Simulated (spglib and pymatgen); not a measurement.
Simulated powder pattern, Cu Kα, λ = 1.54184 Å (kinematic, ideal powder, no thermal factors, no anomalous dispersion; the 14 strongest lines at most, above 1 %, up to 2θ = 90°):

```csv
2θ (°),I/Imax (%)
9.04,100
17.70,12
18.14,9.1
18.96,9.4
19.27,9.1
20.96,8.9
23.42,5.4
24.53,14
25.92,16
26.19,14
27.35,5.8
30.92,5.8
31.58,5.6
32.73,6.1
```

### Question
Which structure gives this pattern?
(A) CsP2H5O8, P-1 (No. 2), a = 6.9916 Å, b = 8.0079 Å, c = 8.1843 Å, α = 76.17°, β = 69.49°, γ = 86.99°
(B) CsPH2O4, P2₁/c (No. 14), a = 4.8750 Å, b = 6.2615 Å, c = 15.7058 Å, α = γ = 90.00°, β = 106.62°
(C) CdP2H6O7, P-1 (No. 2), a = 6.8295 Å, b = 7.6752 Å, c = 8.0521 Å, α = 113.61°, β = 110.10°, γ = 95.21°
(D) DyP2H5O10, P1 (No. 1), a = 6.4527 Å, b = 6.9517 Å, c = 10.0020 Å, α = 81.50°, β = 81.34°, γ = 88.80°

### Answer
D, DyP2H5O10, P1 (No. 1), a = 6.4527 Å, b = 6.9517 Å, c = 10.0020 Å, α = 81.50°, β = 81.34°, γ = 88.80°

Other candidates: CsPH2O4, DFT-relaxed, Materials Project mp-1197651; CdP2H6O7, DFT-relaxed, Materials Project mp-24407; CsP2H5O8, DFT-relaxed, Materials Project mp-1198194.

The structure is the DFT-relaxed one (GGA, GGA+U or r2SCAN) of Materials Project entry mp-1226255. Analysis: spglib and pymatgen, 0.01 Å.
